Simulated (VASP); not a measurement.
# InNi2SbO6: structure and properties in VASP, part 9 of 12

Wanted: the relaxed cell of InNi2SbO6 and its properties. The start is a computed cell from the Materials Project.

VASP 6.6.1; PBEsol, DFT+U (Ni d 5 eV), spin-polarised from an antiferromagnetic start; plane waves and PAW (In_d, Ni, Sb, O).

Still holding for the runs below: The magnetic state follows from one typed start and may not be the lowest.

So far, gap on the k-mesh (eV): step 2 (full relaxation (PBEsol + U)) 1.58; step 6 (density of states (PBEsol + U)) 1.57; step 8 (volume scan with PBEsol + U, volume scale 0.94) 1.94.

### 9. Volume scan with PBEsol + U, volume scale 0.96

INCAR reads:

```
SYSTEM = InNi2SbO6
PREC = Accurate
ENCUT = 520
EDIFF = 1E-06
NELM = 100
ISMEAR = 0
SIGMA = 0.05
LREAL = .FALSE.
ALGO = Normal
GGA = PS
NBANDS = 53
ISPIN = 2
MAGMOM = 0.003 1.701 -1.707 -0.003 0.005 0.005 0.005 -0.004 -0.004 -0.004
LDAU = .TRUE.
LDAUTYPE = 2
LDAUL = -1 2 -1 -1
LDAUU = 0 5 0 0
LDAUJ = 0 0 0 0
LDAUPRINT = 1
LASPH = .TRUE.
LMAXMIX = 4
LORBIT = 11
LWAVE = .FALSE.
LCHARG = .FALSE.
KPAR = 8
ISIF = 2
```

POSCAR reads:

```
InNi2SbO6
1.0
    2.5639786744      1.4803605458      4.5972684621
   -2.5640191766      1.4802903940      4.5972684621
    0.0000405022     -2.9606509397      4.5972684621
In Ni Sb O
1 2 1 6
Direct
    0.2065022235      0.2065022235      0.2065022235
    0.9995977795      0.9995977795      0.9995977795
    0.4944975019      0.4944975019      0.4944975019
    0.6966819362      0.6966819362      0.6966819362
    0.7827743529      0.0912585939      0.4079672835
    0.0912585939      0.4079672835      0.7827743529
    0.4079672835      0.7827743529      0.0912585939
    0.2966428013      0.8790321600      0.6214436973
    0.8790321600      0.6214436973      0.2966428013
    0.6214436973      0.2966428013      0.8790321600
```

KPOINTS reads:

```
Automatic mesh
0
Gamma
6 6 6
0 0 0
```

Potentials, in the order of the species: In_d, Ni, Sb and O (PBE family, release 64).

Run with:

```sh
$ mpirun -np 8 vasp_std
```

What it wrote:

```text
[... set-up lines as in an earlier step ...]
 entering main loop
       N       E                     dE             d eps       ncg     rms          rms(c)
DAV:   1     0.909116990527E+03    0.90912E+03   -0.32995E+04  8554   0.174E+03
DAV:   2     0.893613625962E+02   -0.81976E+03   -0.75489E+03  9005   0.477E+02
DAV:   3    -0.576065686250E+02   -0.14697E+03   -0.14196E+03  9437   0.203E+02
DAV:   4    -0.659419912178E+02   -0.83354E+01   -0.82083E+01 10354   0.507E+01
DAV:   5    -0.661857790700E+02   -0.24379E+00   -0.24310E+00 10851   0.938E+00    0.312E+01
DAV:   6    -0.595979414376E+02    0.65878E+01   -0.68857E+01 13166   0.928E+01    0.317E+01
DAV:   7    -0.599462216602E+02   -0.34828E+00   -0.13473E+01 10900   0.600E+01    0.144E+01
DAV:   8    -0.602270164844E+02   -0.28079E+00   -0.28135E+00 11912   0.141E+01    0.996E+00
DAV:   9    -0.603082454814E+02   -0.81229E-01   -0.36617E-01 11031   0.866E+00    0.402E+00
DAV:  10    -0.603224390790E+02   -0.14194E-01   -0.90781E-02 15616   0.463E+00    0.102E+00
DAV:  11    -0.603253716388E+02   -0.29326E-02   -0.44489E-02  9229   0.137E+00    0.760E-01
DAV:  12    -0.603268488411E+02   -0.14772E-02   -0.18600E-03 14152   0.706E-01    0.250E-01
DAV:  13    -0.603270324312E+02   -0.18359E-03   -0.76048E-04 12046   0.244E-01    0.792E-02
DAV:  14    -0.603270163982E+02    0.16033E-04   -0.22397E-04 10959   0.166E-01    0.465E-02
DAV:  15    -0.603270268044E+02   -0.10406E-04   -0.64626E-05 10240   0.100E-01    0.237E-02
DAV:  16    -0.603270340755E+02   -0.72711E-05   -0.19925E-05 11854   0.410E-02    0.109E-02
DAV:  17    -0.603270365638E+02   -0.24883E-05   -0.30944E-06  7232   0.168E-02    0.721E-03
DAV:  18    -0.603270397482E+02   -0.31844E-05   -0.57652E-06  5667   0.203E-02    0.490E-03
DAV:  19    -0.603270418943E+02   -0.21462E-05   -0.49428E-06  6928   0.157E-02    0.356E-03
DAV:  20    -0.603270434316E+02   -0.15373E-05   -0.43505E-06  5919   0.151E-02    0.257E-03
DAV:  21    -0.603270442710E+02   -0.83939E-06   -0.28047E-06  6575   0.106E-02
   1 F= -.60327044E+02 E0= -.60327044E+02  d E =-.932163E-21  mag=     0.0000
```

It took 60 s on 8 MPI ranks of Intel Xeon 6975P-C (Granite Rapids), shared host; peak memory 4.5 GiB.

OUTCAR, selected parts (step 9):

```text
   ENCUT  =  520.0 eV  38.22 Ry    6.18 a.u.  10.17 10.17 10.17*2*pi/ulx,y,z

   NELECT =      74.0000    total number of electrons

atom =   2  type =  2  l = 2

 onsite density matrix

spin component  1

  1.0023 -0.0299  0.0000 -0.0080  0.0000
 -0.0299  1.0181  0.0000 -0.0000 -0.0080
  0.0000  0.0000  0.9776  0.0000  0.0000
 -0.0080 -0.0000  0.0000  1.0181  0.0299
  0.0000 -0.0080  0.0000  0.0299  1.0023

spin component  2

  0.7028  0.3618  0.0000  0.0842 -0.0000
  0.3618  0.4727  0.0000 -0.0000  0.0842
  0.0000  0.0000  0.9754 -0.0000  0.0000
  0.0842 -0.0000 -0.0000  0.4727 -0.3618
 -0.0000  0.0842  0.0000 -0.3618  0.7028

 occupancies and eigenvectors

  o =  0.1988  v =  0.0000  0.0000  0.0000  0.0000  0.0000 -0.3605  0.3316 -0.0000  0.7335  0.4713      0.0000  0.0000  0.0000  0.0000  0.0000  0.0000  0.0000  0.0000  0.0000  0.0000
  o =  0.1988  v =  0.0000  0.0000  0.0000  0.0000  0.0000  0.4713 -0.7335 -0.0000  0.3316  0.3605      0.0000  0.0000  0.0000  0.0000  0.0000  0.0000  0.0000  0.0000  0.0000  0.0000
  o =  0.9754  v =  0.0000  0.0000  0.0000  0.0000  0.0000 -0.0000 -0.0000  1.0000  0.0000 -0.0000      0.0000  0.0000  0.0000  0.0000  0.0000  0.0000  0.0000  0.0000  0.0000  0.0000
  o =  0.9767  v =  0.0000  0.0000  0.0000  0.0000  0.0000 -0.0245  0.1168  0.0000 -0.5818  0.8046      0.0000  0.0000  0.0000  0.0000  0.0000  0.0000  0.0000  0.0000  0.0000  0.0000
  o =  0.9767  v =  0.0000  0.0000  0.0000  0.0000  0.0000  0.8046  0.5818  0.0000  0.1168  0.0245      0.0000  0.0000  0.0000  0.0000  0.0000  0.0000  0.0000  0.0000  0.0000  0.0000
  o =  0.9776  v =  0.0000  0.0000 -1.0000 -0.0000  0.0000  0.0000  0.0000  0.0000  0.0000  0.0000      0.0000  0.0000  0.0000  0.0000  0.0000  0.0000  0.0000  0.0000  0.0000  0.0000
  o =  0.9783  v = -0.0749  0.1016  0.0000 -0.6054  0.7859  0.0000  0.0000  0.0000  0.0000  0.0000      0.0000  0.0000  0.0000  0.0000  0.0000  0.0000  0.0000  0.0000  0.0000  0.0000
  o =  0.9783  v = -0.7859 -0.6054 -0.0000 -0.1016 -0.0749  0.0000  0.0000  0.0000  0.0000  0.0000      0.0000  0.0000  0.0000  0.0000  0.0000  0.0000  0.0000  0.0000  0.0000  0.0000
  o =  1.0421  v =  0.3883 -0.3245 -0.0000 -0.7197 -0.4754  0.0000  0.0000  0.0000  0.0000  0.0000      0.0000  0.0000  0.0000  0.0000  0.0000  0.0000  0.0000  0.0000  0.0000  0.0000
  o =  1.0421  v = -0.4754  0.7197 -0.0000 -0.3245 -0.3883  0.0000  0.0000  0.0000  0.0000  0.0000      0.0000  0.0000  0.0000  0.0000  0.0000  0.0000  0.0000  0.0000  0.0000  0.0000

atom =   3  type =  2  l = 2

 onsite density matrix

spin component  1

  0.7140 -0.3672  0.0000  0.0432  0.0000
 -0.3672  0.4508  0.0000 -0.0000  0.0432
  0.0000  0.0000  0.9786  0.0000  0.0000
  0.0432 -0.0000  0.0000  0.4508  0.3672
  0.0000  0.0432  0.0000  0.3672  0.7140

spin component  2

  0.9963  0.0273  0.0000 -0.0045 -0.0000
  0.0273  1.0165  0.0000 -0.0000 -0.0045
  0.0000  0.0000  0.9806 -0.0000  0.0000
 -0.0045 -0.0000 -0.0000  1.0165 -0.0273
 -0.0000 -0.0045  0.0000 -0.0273  0.9963

 occupancies and eigenvectors

  o =  0.1900  v =  0.0218 -0.0647 -0.0000 -0.8145  0.5761  0.0000  0.0000  0.0000  0.0000  0.0000      0.0000  0.0000  0.0000  0.0000  0.0000  0.0000  0.0000  0.0000  0.0000  0.0000
  o =  0.1900  v = -0.5761 -0.8145  0.0000  0.0647  0.0218  0.0000  0.0000  0.0000  0.0000  0.0000      0.0000  0.0000  0.0000  0.0000  0.0000  0.0000  0.0000  0.0000  0.0000  0.0000
  o =  0.9749  v =  0.3525 -0.3078  0.0000 -0.4875 -0.7372  0.0000  0.0000  0.0000  0.0000  0.0000      0.0000  0.0000  0.0000  0.0000  0.0000  0.0000  0.0000  0.0000  0.0000  0.0000
  o =  0.9749  v =  0.7372 -0.4875 -0.0000  0.3078  0.3525  0.0000  0.0000  0.0000  0.0000  0.0000      0.0000  0.0000  0.0000  0.0000  0.0000  0.0000  0.0000  0.0000  0.0000  0.0000
  o =  0.9770  v =  0.0000  0.0000  0.0000  0.0000  0.0000  0.3271 -0.3120  0.0000 -0.4811 -0.7511      0.0000  0.0000  0.0000  0.0000  0.0000  0.0000  0.0000  0.0000  0.0000  0.0000
  o =  0.9770  v =  0.0000  0.0000  0.0000  0.0000  0.0000  0.7511 -0.4811 -0.0000  0.3120  0.3271      0.0000  0.0000  0.0000  0.0000  0.0000  0.0000  0.0000  0.0000  0.0000  0.0000
  o =  0.9786  v = -0.0000  0.0000 -1.0000 -0.0000 -0.0000  0.0000  0.0000  0.0000  0.0000  0.0000      0.0000  0.0000  0.0000  0.0000  0.0000  0.0000  0.0000  0.0000  0.0000  0.0000
  o =  0.9806  v =  0.0000  0.0000  0.0000  0.0000  0.0000  0.0000 -0.0000  1.0000  0.0000  0.0000      0.0000  0.0000  0.0000  0.0000  0.0000  0.0000  0.0000  0.0000  0.0000  0.0000
  o =  1.0358  v =  0.0000  0.0000  0.0000  0.0000  0.0000  0.0479 -0.0663  0.0000 -0.8166  0.5714      0.0000  0.0000  0.0000  0.0000  0.0000  0.0000  0.0000  0.0000  0.0000  0.0000
  o =  1.0358  v =  0.0000  0.0000  0.0000  0.0000  0.0000 -0.5714 -0.8166 -0.0000  0.0663  0.0479      0.0000  0.0000  0.0000  0.0000  0.0000  0.0000  0.0000  0.0000  0.0000  0.0000

 E-fermi :   6.7947

 spin component 1
 k-point     1 :       0.0000    0.0000    0.0000
  band No.  band energies     occupation
    ...
     33       5.5585      1.00000
     34       5.5585      1.00000
     35       5.6467      1.00000
     36       6.3785      1.00000
     37       6.3785      1.00000
     38       8.2859      0.00000
     39      10.4377      0.00000
     40      10.4377      0.00000
     41      11.7937      0.00000
     42      14.2748      0.00000
    ...

 k-point     2 :       0.1667   -0.0000    0.0000
  band No.  band energies     occupation
    ...
     33       5.2587      1.00000
     34       5.4466      1.00000
     35       5.6348      1.00000
     36       6.2805      1.00000
     37       6.4002      1.00000
     38       8.8826      0.00000
     39      10.3789      0.00000
     40      10.4300      0.00000
     41      11.9889      0.00000
     42      13.9372      0.00000
    ...

  Total        5.9049291      5.9049291      5.3617612     -0.0002678      0.0000000     -0.0000000
  in kB       90.3647613     90.3647613     82.0525131     -0.0040977      0.0000000     -0.0000000
  external PRESSURE =      87.5940119 kB  Pullay stress =       0.0000000 kB

 POSITION                                       TOTAL-FORCE (eV/Angst)
 -----------------------------------------------------------------------------------
     -0.00000      0.00000      2.84804        -0.000000      0.000000      0.035033
     -0.00000      0.00000     13.78626        -0.000000     -0.000000     -0.013157
     -0.00000      0.00000      6.82001        -0.000000     -0.000000     -0.073949
     -0.00000      0.00000      9.60850        -0.000000      0.000000      0.182198
      1.77304      0.08603      5.89370        -0.157179      0.135572      0.094382
     -0.81202     -1.57852      5.89370         0.195999      0.068334      0.094382
     -0.96103      1.49249      5.89370        -0.038820     -0.203907      0.094382
     -1.49324     -0.09952      8.26184        -0.161293     -0.122088     -0.137757
      0.66044      1.34295      8.26184        -0.025085      0.200727     -0.137757
      0.83281     -1.24343      8.26184         0.186377     -0.078640     -0.137757
 -----------------------------------------------------------------------------------
    total drift:                               -0.000000     -0.000000     -0.000393

  FREE ENERGIE OF THE ION-ELECTRON SYSTEM (eV)
  ---------------------------------------------------
  free  energy   TOTEN  =       -60.3270442710 eV

  energy  without entropy=      -60.3270442710  energy(sigma->0) =      -60.32704427

 magnetization (x)
# of ion       s       p       d       tot
------------------------------------------
    1        0.001   0.001   0.001   0.004
    2        0.001   0.000   1.690   1.692
    3       -0.002  -0.000  -1.696  -1.698
    4       -0.002  -0.000  -0.001  -0.003
    5       -0.000   0.006   0.000   0.005
    6       -0.000   0.006   0.000   0.005
    7       -0.000   0.006   0.000   0.005
    8        0.001  -0.004   0.000  -0.004
    9        0.001  -0.004   0.000  -0.004
   10        0.001  -0.004   0.000  -0.004
--------------------------------------------------
tot          0.000   0.005  -0.006  -0.001

[... 3 parts as in an earlier step ...]

[... 18 further parts left out ...]
```

Numbers from this step:

* free energy (TOTEN): -60.3270 eV
* Fermi energy: 6.795 eV
* pressure: 8.759 GPa
* gap on the k-mesh: 1.811 eV
* least direct gap on the k-mesh: 1.907 eV

Force by atom:

| atom | x (eV/Å) | y (eV/Å) | z (eV/Å) | size |
| --- | --- | --- | --- | --- |
| In1 | 0.000 | 0.000 | 0.035 | 0.035 |
| Ni2 | 0.000 | 0.000 | -0.013 | 0.013 |
| Ni3 | 0.000 | 0.000 | -0.074 | 0.074 |
| Sb4 | 0.000 | 0.000 | 0.182 | 0.182 |
| O5 | -0.157 | 0.136 | 0.094 | 0.228 |
| O6 | 0.196 | 0.068 | 0.094 | 0.228 |
| O7 | -0.039 | -0.204 | 0.094 | 0.228 |
| O8 | -0.161 | -0.122 | -0.138 | 0.245 |
| O9 | -0.025 | 0.201 | -0.138 | 0.245 |
| O10 | 0.186 | -0.079 | -0.138 | 0.245 |

The pressure falls from 13.95 to 8.76 GPa.

The run ends at a pressure of 8.76 GPa, with forces up to 0.24 eV/Å.

### 10. Volume scan with PBEsol + U, volume scale 0.98

INCAR is that of step 9.

Changes to POSCAR since step 9:

```diff
@@ -2,5 +2,5 @@
 1.0
-    2.5639786744      1.4803605458      4.5972684621
-   -2.5640191766      1.4802903940      4.5972684621
-    0.0000405022     -2.9606509397      4.5972684621
+    2.5816618447      1.4905702515      4.6289747638
+   -2.5817026263      1.4904996158      4.6289747638
+    0.0000407815     -2.9810698673      4.6289747638
 In Ni Sb O
```

KPOINTS is that of step 9.

Run with:

```sh
$ mpirun -np 8 vasp_std
```

What it wrote:

```text
[... set-up lines as in an earlier step ...]
 entering main loop
       N       E                     dE             d eps       ncg     rms          rms(c)
DAV:   1     0.905366929792E+03    0.90537E+03   -0.32838E+04  8520   0.173E+03
DAV:   2     0.909688572006E+02   -0.81440E+03   -0.75064E+03  8944   0.473E+02
DAV:   3    -0.573712309237E+02   -0.14834E+03   -0.14307E+03  9520   0.203E+02
DAV:   4    -0.660339699447E+02   -0.86627E+01   -0.85276E+01 10347   0.514E+01
[...]
DAV:  20    -0.604174269422E+02   -0.18728E-05   -0.45379E-06  6260   0.160E-02    0.288E-03
DAV:  21    -0.604174282895E+02   -0.13473E-05   -0.48215E-06  6823   0.147E-02    0.193E-03
DAV:  22    -0.604174290223E+02   -0.73274E-06   -0.40065E-06  5981   0.144E-02
   1 F= -.60417429E+02 E0= -.60417429E+02  d E =-.145793E-12  mag=     0.0000
```

It took 62 s on 8 MPI ranks; peak memory 4.5 GiB.

From OUTCAR (step 10):

```text
  Total        2.8440831      2.8440831      2.5703710     -0.0002900      0.0000000     -0.0000000
  in kB       42.6355489     42.6355489     38.5323399     -0.0043468      0.0000000     -0.0000000
  external PRESSURE =      41.2678126 kB  Pullay stress =       0.0000000 kB

 POSITION                                       TOTAL-FORCE (eV/Angst)
 -----------------------------------------------------------------------------------
     -0.00000      0.00000      2.86768        -0.000000     -0.000000      0.019342
     -0.00000      0.00000     13.88134         0.000000     -0.000000     -0.004779
     -0.00000      0.00000      6.86705         0.000000     -0.000000     -0.038879
     -0.00000      0.00000      9.67477        -0.000000     -0.000000      0.085673
      1.78527      0.08662      5.93435        -0.071964      0.064591      0.044756
     -0.81762     -1.58940      5.93435         0.091919      0.030027      0.044756
     -0.96765      1.50278      5.93435        -0.019955     -0.094618      0.044756
     -1.50354     -0.10020      8.31882        -0.077353     -0.059603     -0.065208
      0.66499      1.35221      8.31882        -0.012941      0.096791     -0.065208
      0.83855     -1.25200      8.31882         0.090294     -0.037188     -0.065208
 -----------------------------------------------------------------------------------
    total drift:                               -0.000000     -0.000000     -0.000406

  FREE ENERGIE OF THE ION-ELECTRON SYSTEM (eV)
  ---------------------------------------------------
  free  energy   TOTEN  =       -60.4174290223 eV

  energy  without entropy=      -60.4174290223  energy(sigma->0) =      -60.41742902

 magnetization (x)
# of ion       s       p       d       tot
------------------------------------------
    1        0.002   0.001   0.001   0.003
    2        0.002   0.000   1.695   1.697
    3       -0.002  -0.000  -1.700  -1.703
    4       -0.002  -0.000  -0.001  -0.003
    5       -0.000   0.006   0.000   0.005
    6       -0.000   0.006   0.000   0.005
    7       -0.000   0.006   0.000   0.005
    8        0.001  -0.005   0.000  -0.004
    9        0.001  -0.005   0.000  -0.004
   10        0.001  -0.005   0.000  -0.004
--------------------------------------------------
tot          0.000   0.005  -0.006  -0.001

[... 1 part as in an earlier step ...]

[... 2 further parts left out ...]
[key lines of the parts left out:]
E-fermi :   6.4103
```

The pressure falls from 8.76 to 4.13 GPa.

The run ends at a pressure of 4.13 GPa, with forces up to 0.12 eV/Å.

### 11. Volume scan with PBEsol + U, volume scale 1

INCAR is that of step 10.

Changes to POSCAR since step 10:

```diff
@@ -2,5 +2,5 @@
 1.0
-    2.5816618447      1.4905702515      4.6289747638
-   -2.5817026263      1.4904996158      4.6289747638
-    0.0000407815     -2.9810698673      4.6289747638
+    2.5991060350      1.5006419776      4.6602525691
+   -2.5991470921      1.5005708647      4.6602525691
+    0.0000410571     -3.0012128423      4.6602525691
 In Ni Sb O
```

KPOINTS is that of step 10.

Run with:

```sh
$ mpirun -np 8 vasp_std
```

What it wrote:

```text
[... set-up lines as in an earlier step ...]
 entering main loop
       N       E                     dE             d eps       ncg     rms          rms(c)
[... 15 cycles as in an earlier step ...]
DAV:  16    -0.604481150983E+02   -0.11866E-04   -0.33768E-05 12073   0.470E-02    0.109E-02
DAV:  17    -0.604481184357E+02   -0.33375E-05   -0.47193E-06  8920   0.199E-02    0.879E-03
DAV:  18    -0.604481230737E+02   -0.46380E-05   -0.67423E-06  5662   0.238E-02    0.575E-03
DAV:  19    -0.604481268651E+02   -0.37913E-05   -0.78689E-06  7671   0.232E-02    0.445E-03
DAV:  20    -0.604481290849E+02   -0.22198E-05   -0.51033E-06  6892   0.179E-02    0.309E-03
DAV:  21    -0.604481307362E+02   -0.16513E-05   -0.56935E-06  6765   0.164E-02    0.220E-03
DAV:  22    -0.604481316882E+02   -0.95196E-06   -0.50340E-06  5970   0.170E-02
   1 F= -.60448132E+02 E0= -.60448132E+02  d E =-.567437E-13  mag=     0.0000
```

Elapsed: 64 s, on 8 MPI ranks; peak memory 4.6 GiB.

Parts of OUTCAR (step 11):

```text
  Total        0.0041005      0.0041005     -0.0194513     -0.0003147     -0.0000000     -0.0000000
  in kB        0.0602407      0.0602407     -0.2857623     -0.0046236     -0.0000000     -0.0000000
  external PRESSURE =      -0.0550937 kB  Pullay stress =       0.0000000 kB

 POSITION                                       TOTAL-FORCE (eV/Angst)
 -----------------------------------------------------------------------------------
      0.00000     -0.00000      2.88706         0.000000     -0.000000      0.005776
      0.00000     -0.00000     13.97513        -0.000000     -0.000000      0.003546
      0.00000     -0.00000      6.91345        -0.000000      0.000000     -0.006643
      0.00000      0.00000      9.74014        -0.000000      0.000000     -0.000305
      1.79734      0.08721      5.97444         0.005022      0.001286     -0.000683
     -0.82314     -1.60014      5.97444        -0.001397     -0.004993     -0.000683
     -0.97419      1.51293      5.97444        -0.003625      0.003706     -0.000683
     -1.51370     -0.10088      8.37503        -0.001103     -0.003305     -0.000108
      0.66949      1.36134      8.37503        -0.002311      0.002608     -0.000108
      0.84422     -1.26046      8.37503         0.003414      0.000697     -0.000108
 -----------------------------------------------------------------------------------
    total drift:                               -0.000000     -0.000000     -0.000408

  FREE ENERGIE OF THE ION-ELECTRON SYSTEM (eV)
  ---------------------------------------------------
  free  energy   TOTEN  =       -60.4481316882 eV

  energy  without entropy=      -60.4481316882  energy(sigma->0) =      -60.44813169

[... 3 parts as in an earlier step ...]

[... 1 further part left out ...]
[key lines of the parts left out:]
E-fermi :   6.1286
```

The pressure falls from 4.13 to -0.01 GPa.

The run ends at a pressure of -0.01 GPa, with forces up to 0.0066 eV/Å.

(Continued in part 10 of 12.)

[Lines on the potential files, build, host, timing and source positions are cut from VASP's logs without a mark.]

[Logs are printed without paths, hosts, clocks, repeated set-up lines and the standing remarks that a program may print on its own settings, such as how far it seeks lower states.]

[Hosts, paths, dates, database ids (printed as entryN), source tags and the programs' standing remarks are cut or masked in the printed files.]

[A measured line is paired with the nearest computed mode of its activity, which favours agreement.]

[In band tables of VASP the shares of atoms and orbitals are scaled to a sum of 1 inside the atoms' spheres.]
